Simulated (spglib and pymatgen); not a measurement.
Space group Pnma (No. 62); a = 22.0719 Å, b = 4.0838 Å, c = 12.4422 Å, α = β = γ = 90.00°

```
atom  site  symmetry       x       y       z
----  ----  --------  ------  ------  ------
Rb      4c       .m.  0.0937  0.2500  0.8273
Sb      4c       .m.  0.1987  0.2500  0.5289
Sb      4c       .m.  0.1615  0.2500  0.1748
Sb      4c       .m.  0.0586  0.7500  0.3843
Se      4c       .m.  0.2957  0.2500  0.1793
Se      4c       .m.  0.1803  0.7500  0.3476
Se      4c       .m.  0.1621  0.7500  0.0216
Se      4c       .m.  0.0379  0.2500  0.2235
Se      4c       .m.  0.0760  0.2500  0.5472
```

List all atoms of the conventional cell.

36 atoms, in fractional coordinates:

```tsv
atom	x	y	z
Rb	0.0937	0.2500	0.8273
Rb	0.4063	0.7500	0.3273
Rb	0.5937	0.2500	0.6727
Rb	0.9063	0.7500	0.1727
Sb	0.1987	0.2500	0.5289
Sb	0.3013	0.7500	0.0289
Sb	0.6987	0.2500	0.9711
Sb	0.8013	0.7500	0.4711
Sb	0.1615	0.2500	0.1748
Sb	0.3385	0.7500	0.6748
Sb	0.6615	0.2500	0.3252
Sb	0.8385	0.7500	0.8252
Sb	0.0586	0.7500	0.3843
Sb	0.4414	0.2500	0.8843
Sb	0.5586	0.7500	0.1157
Sb	0.9414	0.2500	0.6157
Se	0.2043	0.7500	0.6793
Se	0.2957	0.2500	0.1793
Se	0.7043	0.7500	0.8207
Se	0.7957	0.2500	0.3207
Se	0.1803	0.7500	0.3476
Se	0.3197	0.2500	0.8476
Se	0.6803	0.7500	0.1524
Se	0.8197	0.2500	0.6524
Se	0.1621	0.7500	0.0216
Se	0.3379	0.2500	0.5216
Se	0.6621	0.7500	0.4784
Se	0.8379	0.2500	0.9784
Se	0.0379	0.2500	0.2235
Se	0.4621	0.7500	0.7235
Se	0.5379	0.2500	0.2765
Se	0.9621	0.7500	0.7765
Se	0.0760	0.2500	0.5472
Se	0.4240	0.7500	0.0472
Se	0.5760	0.2500	0.9528
Se	0.9240	0.7500	0.4528
```

Structure: Materials Project mp-1198114, relaxed with DFT. Analysis: spglib and pymatgen, 0.01 Å.
